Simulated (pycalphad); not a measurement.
Source of the numbers: pycalphad with the COST 507 light-alloy database (1999); pressure 1 atm. The database dates from 1999; later assessments differ in places, in temperatures and in the compounds included. Amounts are mole fractions of atoms.

Task: Give the equilibrium state of Sn-1.47Al (wt.%) at 550 K.

Result: LIQUID, fraction 0.972, with 0.81 Al wt.%; FCC_A1, fraction 0.028, with 99.96 Al wt.%.

Task: Give the equilibrium state of Sn-1.47Al (wt.%) at 380 K.

Result: BCT_A5, fraction 0.940, with 0.03 Al wt.%; FCC_A1, fraction 0.060, with >99.99 Al wt.%.

FCC_A1 is fcc; BCT_A5 is bct (Sn).
